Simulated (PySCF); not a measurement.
PySCF input (BP86/def2-TZVPD):

```python
from pyscf import gto, scf, dft

mol = gto.M(
    atom='''
    Al    0.61554173   -0.06111989   -0.17309377
    F    -0.58758638    1.05964830   -0.74219183
    F    -0.30152945   -0.97136402    0.99221616
    ''',
    basis='def2-tzvpd',
    charge=-1,
    spin=0,
    verbose=4,
)

mf = dft.RKS(mol, xc='bp86').density_fit(auxbasis='def2-universal-jkfit')
mf.grids.level = 3
mf.conv_tol = 1e-9
mf.max_cycle = 100
mf.max_memory = 1500
mf.kernel()
if not mf.converged:
    mf = mf.newton()
    mf.kernel(mf.make_rdm1())
mf.analyze()
```

Output:

```
PySCF version 2.14.0

[INPUT] verbose = 4
[INPUT] num. atoms = 3
[INPUT] num. electrons = 32
[INPUT] charge = -1
[INPUT] spin (= nelec alpha-beta = 2S) = 0
[INPUT] symmetry False subgroup None
[INPUT] Mole.unit = angstrom
[INPUT] Symbol           X                Y                Z      unit          X                Y                Z       unit  Magmom
[INPUT]  1 Al     0.615541730000  -0.061119890000  -0.173093770000 AA    1.163205287941  -0.115499852864  -0.327099819168 Bohr   0.0
[INPUT]  2 F     -0.587586380000   1.059648300000  -0.742191830000 AA   -1.110377332725   2.002445075361  -1.402539290590 Bohr   0.0
[INPUT]  3 F     -0.301529450000  -0.971364020000   0.992216160000 AA   -0.569808078991  -1.835611965057   1.875016798768 Bohr   0.0

nuclear repulsion = 87.1238583406788
number of shells = 43
number of NR pGTOs = 179
number of NR cGTOs = 123
basis = def2-tzvpd
ecp = {}

******** <class 'pyscf.df.df_jk.DFRKS'> ********
method = DFRKS
initial guess = minao
damping factor = 0
level_shift factor = 0
DIIS = <class 'pyscf.scf.diis.CDIIS'>
diis_start_cycle = 1
diis_space = 8
diis_damp = 0
SCF conv_tol = 1e-09
SCF conv_tol_grad = None
SCF max_cycles = 100
direct_scf = False
XC library pyscf.dft.libxc version 7.1.2
    S. Lehtola, C. Steigemann, M. J. T. Oliveira, and M. A. L. Marques,  SoftwareX 7, 1–5 (2018)
XC functionals = bp86
    A. D. Becke,  Phys. Rev. A 38, 3098 (1988)
    J. P. Perdew,  Phys. Rev. B 33, 8822 (1986)
    J. P. Perdew,  Phys. Rev. B 34, 7406–7406 (1986)
radial grids:
    Treutler-Ahlrichs [JCP 102, 346 (1995); DOI:10.1063/1.469408] (M4) radial grids

becke partition: Becke, JCP 88, 2547 (1988); DOI:10.1063/1.454033
pruning grids: <function nwchem_prune>
grids dens level: 3
symmetrized grids: False
atomic radii adjust function: <function treutler_atomic_radii_adjust>
small_rho_cutoff = 0
Set gradient conv threshold to 3.16228e-05
Initial guess from minao.
tot grids = 47704
init E= -442.292652266844
  HOMO = -0.201558907417045  LUMO = -0.0718646554308093  gap/eV = 3.52916
cycle= 1 E= -442.240057216504  delta_E= 0.0526  |g|= 0.996  |ddm|= 1.32
  HOMO = 0.108841824101735  LUMO = 0.167968556526479  gap/eV = 1.60892
cycle= 2 E= -440.560273557543  delta_E= 1.68  |g|= 3.24  |ddm|= 3.69
  HOMO = 0.0289680460122241  LUMO = 0.133779787133532  gap/eV = 2.85207
cycle= 3 E= -442.414525154836  delta_E= -1.85  |g|= 0.0804  |ddm|= 3.16
  HOMO = 0.00778982527886285  LUMO = 0.11821377021114  gap/eV = 3.00479
cycle= 4 E= -442.4153885719  delta_E= -0.000863  |g|= 0.0665  |ddm|= 0.248
  HOMO = 0.0178300989095206  LUMO = 0.124763639558741  gap/eV = 2.90981
cycle= 5 E= -442.416489986818  delta_E= -0.0011  |g|= 0.0185  |ddm|= 0.159
  HOMO = 0.0153865463201228  LUMO = 0.12287113440542  gap/eV = 2.92480
cycle= 6 E= -442.416559380986  delta_E= -6.94e-05  |g|= 0.00413  |ddm|= 0.0298
  HOMO = 0.0148606648414074  LUMO = 0.122488118922778  gap/eV = 2.92869
cycle= 7 E= -442.416562144408  delta_E= -2.76e-06  |g|= 0.000376  |ddm|= 0.00422
  HOMO = 0.0148264563965839  LUMO = 0.122449769942191  gap/eV = 2.92858
cycle= 8 E= -442.416562165007  delta_E= -2.06e-08  |g|= 0.00012  |ddm|= 0.00163
  HOMO = 0.0148216778557781  LUMO = 0.122444984062948  gap/eV = 2.92858
cycle= 9 E= -442.416562165908  delta_E= -9.01e-10  |g|= 9.25e-05  |ddm|= 0.000243
  HOMO = 0.0148193791302162  LUMO = 0.122442683623249  gap/eV = 2.92858
cycle= 10 E= -442.416562167233  delta_E= -1.33e-09  |g|= 6.57e-06  |ddm|= 0.000105
  HOMO = 0.014818513610777  LUMO = 0.122441704212578  gap/eV = 2.92858
cycle= 11 E= -442.416562167242  delta_E= -9.09e-12  |g|= 1.21e-06  |ddm|= 3.2e-05
  HOMO = 0.0148186472718876  LUMO = 0.122441842047234  gap/eV = 2.92858
Extra cycle  E= -442.416562167243  delta_E= -4.55e-13  |g|= 1.65e-06  |ddm|= 1.2e-05
converged SCF energy = -442.416562167243
**** SCF Summaries ****
Total Energy =                        -442.416562167242830
Nuclear Repulsion Energy =              87.123858340678836
One-electron Energy =                 -797.677442667863147
Two-electron Energy =                  268.137022159941466
Two-electron Coulomb Energy =          307.965294917214464
DFT Exchange-Correlation Energy =      -39.828272757273005
HOMO-LUMO gap [eV] =                     2.928576297737610
**** MO energy ****
MO #1   energy= -55.2041636330352  occ= 2
MO #2   energy= -24.0291048390762  occ= 2
MO #3   energy= -24.0290962325567  occ= 2
MO #4   energy= -3.72361710180618  occ= 2
MO #5   energy= -2.32911619258459  occ= 2
MO #6   energy= -2.32522810877785  occ= 2
MO #7   energy= -2.32334219683037  occ= 2
MO #8   energy= -0.827483113277865 occ= 2
MO #9   energy= -0.818405796205758 occ= 2
MO #10  energy= -0.20289718727635  occ= 2
MO #11  energy= -0.165098145933376 occ= 2
MO #12  energy= -0.145220079642217 occ= 2
MO #13  energy= -0.145102130565893 occ= 2
MO #14  energy= -0.129535406104076 occ= 2
MO #15  energy= -0.11663718546948  occ= 2
MO #16  energy= 0.0148186472718876 occ= 2
MO #17  energy= 0.122441842047234  occ= 0
MO #18  energy= 0.150502419762752  occ= 0
MO #19  energy= 0.154008203479756  occ= 0
MO #20  energy= 0.161152495784069  occ= 0
MO #21  energy= 0.197387798916122  occ= 0
MO #22  energy= 0.201076196475209  occ= 0
MO #23  energy= 0.20372078642982   occ= 0
MO #24  energy= 0.20612774562652   occ= 0
MO #25  energy= 0.21000938458037   occ= 0
MO #26  energy= 0.268732667542029  occ= 0
MO #27  energy= 0.27062089769151   occ= 0
MO #28  energy= 0.286357597385352  occ= 0
MO #29  energy= 0.309410152271977  occ= 0
MO #30  energy= 0.311157642532741  occ= 0
MO #31  energy= 0.315808897386515  occ= 0
MO #32  energy= 0.395435664266651  occ= 0
MO #33  energy= 0.402291551744522  occ= 0
MO #34  energy= 0.406211665834243  occ= 0
MO #35  energy= 0.417285748625843  occ= 0
MO #36  energy= 0.422934838535955  occ= 0
MO #37  energy= 0.428274236932716  occ= 0
MO #38  energy= 0.45025516950648   occ= 0
MO #39  energy= 0.460806317447034  occ= 0
MO #40  energy= 0.467742893460407  occ= 0
MO #41  energy= 0.583448355951294  occ= 0
MO #42  energy= 0.614097603416894  occ= 0
MO #43  energy= 0.619752597053261  occ= 0
MO #44  energy= 0.667136683646945  occ= 0
MO #45  energy= 0.72002557056059   occ= 0
MO #46  energy= 0.744072487802033  occ= 0
MO #47  energy= 0.757883262094383  occ= 0
MO #48  energy= 0.763803723281865  occ= 0
MO #49  energy= 0.766748286179477  occ= 0
MO #50  energy= 0.788223654997954  occ= 0
MO #51  energy= 0.791977765782525  occ= 0
MO #52  energy= 0.816535023006698  occ= 0
MO #53  energy= 0.914256668499595  occ= 0
MO #54  energy= 0.934849830546311  occ= 0
MO #55  energy= 0.939358364995143  occ= 0
MO #56  energy= 0.95950446081379   occ= 0
MO #57  energy= 0.973857711771091  occ= 0
MO #58  energy= 0.998720765522098  occ= 0
MO #59  energy= 1.02548699085885   occ= 0
MO #60  energy= 1.06349206566953   occ= 0
MO #61  energy= 1.08231467763654   occ= 0
MO #62  energy= 1.10198153122082   occ= 0
MO #63  energy= 1.12365394162725   occ= 0
MO #64  energy= 1.14489014540728   occ= 0
MO #65  energy= 1.19075437640627   occ= 0
MO #66  energy= 1.26747654473245   occ= 0
MO #67  energy= 1.27175382661801   occ= 0
MO #68  energy= 1.32399051307657   occ= 0
MO #69  energy= 1.33079241325368   occ= 0
MO #70  energy= 1.38410750661921   occ= 0
MO #71  energy= 1.52703799253987   occ= 0
MO #72  energy= 1.61215687483956   occ= 0
MO #73  energy= 2.17099239291592   occ= 0
MO #74  energy= 2.2530663222207    occ= 0
MO #75  energy= 2.36901490994877   occ= 0
MO #76  energy= 2.36988978233065   occ= 0
MO #77  energy= 2.41012436799993   occ= 0
MO #78  energy= 2.41260549606463   occ= 0
MO #79  energy= 2.43871659871929   occ= 0
MO #80  energy= 2.46639489433235   occ= 0
MO #81  energy= 2.47216475964841   occ= 0
MO #82  energy= 2.49702425357251   occ= 0
MO #83  energy= 2.61129321517312   occ= 0
MO #84  energy= 2.68811409293624   occ= 0
MO #85  energy= 2.82041073828367   occ= 0
MO #86  energy= 3.43438318052727   occ= 0
MO #87  energy= 3.50139165090095   occ= 0
MO #88  energy= 3.50737786091108   occ= 0
MO #89  energy= 3.51302882921813   occ= 0
MO #90  energy= 3.74906182893336   occ= 0
MO #91  energy= 3.87748562839558   occ= 0
MO #92  energy= 4.22562023027879   occ= 0
MO #93  energy= 4.32924199194768   occ= 0
MO #94  energy= 6.95262930679945   occ= 0
MO #95  energy= 6.96269340429813   occ= 0
MO #96  energy= 6.96601105041521   occ= 0
MO #97  energy= 6.96677626197335   occ= 0
MO #98  energy= 6.96797235875165   occ= 0
MO #99  energy= 6.96827472490723   occ= 0
MO #100 energy= 6.9698059976519    occ= 0
MO #101 energy= 6.97487601584589   occ= 0
MO #102 energy= 6.99297176514959   occ= 0
MO #103 energy= 7.01741519176482   occ= 0
MO #104 energy= 7.01970010150081   occ= 0
MO #105 energy= 7.02752554811034   occ= 0
MO #106 energy= 7.03319497738646   occ= 0
MO #107 energy= 7.04072687597097   occ= 0
MO #108 energy= 7.77601842464125   occ= 0
MO #109 energy= 8.50796542039443   occ= 0
MO #110 energy= 8.53193464122496   occ= 0
MO #111 energy= 8.53295233251486   occ= 0
MO #112 energy= 8.53320298352774   occ= 0
MO #113 energy= 8.57124983887858   occ= 0
MO #114 energy= 8.57261958719657   occ= 0
MO #115 energy= 8.59215137108632   occ= 0
MO #116 energy= 8.6670327904307    occ= 0
MO #117 energy= 8.71751177790377   occ= 0
MO #118 energy= 8.92761392072105   occ= 0
MO #119 energy= 9.3030433164354    occ= 0
MO #120 energy= 9.5228761569743    occ= 0
MO #121 energy= 9.63766641829353   occ= 0
MO #122 energy= 56.7475259646853   occ= 0
MO #123 energy= 56.8282300440359   occ= 0
 ** Mulliken pop on meta-lowdin orthogonal AOs  **
 ** Mulliken pop  **
pop of  0 Al 1s           1.99998
pop of  0 Al 2s           1.99957
pop of  0 Al 3s           1.62695
pop of  0 Al 4s           0.05889
pop of  0 Al 5s           0.00909
pop of  0 Al 6s           0.02351
pop of  0 Al 2px          1.99976
pop of  0 Al 2py          1.99972
pop of  0 Al 2pz          1.99972
pop of  0 Al 3px          0.54726
pop of  0 Al 3py          0.21857
pop of  0 Al 3pz          0.23214
pop of  0 Al 4px          0.00503
pop of  0 Al 4py          0.00532
pop of  0 Al 4pz          0.00447
pop of  0 Al 5px          0.00167
pop of  0 Al 5py          0.00022
pop of  0 Al 5pz          0.00030
pop of  0 Al 6px          0.00045
pop of  0 Al 6py          0.00033
pop of  0 Al 6pz          0.00029
pop of  0 Al 3dxy         0.00548
pop of  0 Al 3dyz         0.01644
pop of  0 Al 3dz^2        0.00840
pop of  0 Al 3dxz         0.00552
pop of  0 Al 3dx2-y2      0.00906
pop of  0 Al 4dxy         0.00067
pop of  0 Al 4dyz         0.00029
pop of  0 Al 4dz^2        0.00014
pop of  0 Al 4dxz         0.00045
pop of  0 Al 4dx2-y2      0.00009
pop of  0 Al 5dxy         0.00113
pop of  0 Al 5dyz         0.00105
pop of  0 Al 5dz^2        0.00027
pop of  0 Al 5dxz         0.00075
pop of  0 Al 5dx2-y2      0.00028
pop of  0 Al 4f-3         0.00046
pop of  0 Al 4f-2         0.00035
pop of  0 Al 4f-1         0.00059
pop of  0 Al 4f+0         0.00030
pop of  0 Al 4f+1         0.00041
pop of  0 Al 4f+2         0.00082
pop of  0 Al 4f+3         0.00042
pop of  1 F 1s            1.99996
pop of  1 F 2s            1.85965
pop of  1 F 3s            0.00228
pop of  1 F 4s            0.00260
pop of  1 F 5s            0.00506
pop of  1 F 6s            0.00368
pop of  1 F 2px           1.90183
pop of  1 F 2py           1.89457
pop of  1 F 2pz           1.90927
pop of  1 F 3px           0.00590
pop of  1 F 3py           0.00388
pop of  1 F 3pz           0.00429
pop of  1 F 4px           0.00051
pop of  1 F 4py           0.00063
pop of  1 F 4pz           0.00031
pop of  1 F 5px           0.00178
pop of  1 F 5py           0.00123
pop of  1 F 5pz           0.00094
pop of  1 F 3dxy          0.00175
pop of  1 F 3dyz          0.00060
pop of  1 F 3dz^2         0.00057
pop of  1 F 3dxz          0.00073
pop of  1 F 3dx2-y2       0.00072
pop of  1 F 4dxy          0.00101
pop of  1 F 4dyz          0.00041
pop of  1 F 4dz^2         0.00035
pop of  1 F 4dxz          0.00027
pop of  1 F 4dx2-y2       0.00031
pop of  1 F 5dxy          0.00049
pop of  1 F 5dyz          0.00053
pop of  1 F 5dz^2         0.00024
pop of  1 F 5dxz          0.00005
pop of  1 F 5dx2-y2       0.00015
pop of  1 F 4f-3          0.00003
pop of  1 F 4f-2          0.00003
pop of  1 F 4f-1          0.00001
pop of  1 F 4f+0          0.00001
pop of  1 F 4f+1          0.00001
pop of  1 F 4f+2          0.00001
pop of  1 F 4f+3          0.00002
pop of  2 F 1s            1.99996
pop of  2 F 2s            1.85965
pop of  2 F 3s            0.00228
pop of  2 F 4s            0.00260
pop of  2 F 5s            0.00506
pop of  2 F 6s            0.00368
pop of  2 F 2px           1.91324
pop of  2 F 2py           1.90261
pop of  2 F 2pz           1.88981
pop of  2 F 3px           0.00604
pop of  2 F 3py           0.00398
pop of  2 F 3pz           0.00405
pop of  2 F 4px           0.00033
pop of  2 F 4py           0.00051
pop of  2 F 4pz           0.00061
pop of  2 F 5px           0.00155
pop of  2 F 5py           0.00107
pop of  2 F 5pz           0.00134
pop of  2 F 3dxy          0.00085
pop of  2 F 3dyz          0.00114
pop of  2 F 3dz^2         0.00066
pop of  2 F 3dxz          0.00128
pop of  2 F 3dx2-y2       0.00044
pop of  2 F 4dxy          0.00039
pop of  2 F 4dyz          0.00074
pop of  2 F 4dz^2         0.00019
pop of  2 F 4dxz          0.00081
pop of  2 F 4dx2-y2       0.00023
pop of  2 F 5dxy          0.00010
pop of  2 F 5dyz          0.00072
pop of  2 F 5dz^2         0.00002
pop of  2 F 5dxz          0.00043
pop of  2 F 5dx2-y2       0.00018
pop of  2 F 4f-3          0.00001
pop of  2 F 4f-2          0.00004
pop of  2 F 4f-1          0.00002
pop of  2 F 4f+0          0.00001
pop of  2 F 4f+1          0.00002
pop of  2 F 4f+2          0.00001
pop of  2 F 4f+3          0.00001
 ** Mulliken atomic charges  **
charge of    0Al =      0.21337
charge of    1F =     -0.60668
charge of    2F =     -0.60668

WARN: System has nonzero charge -1; the dipole moment is origin-dependent.
Location of origin: [0. 0. 0.]

Dipole moment(X, Y, Z, Debye): -1.70981,  0.16973,  0.48085
```
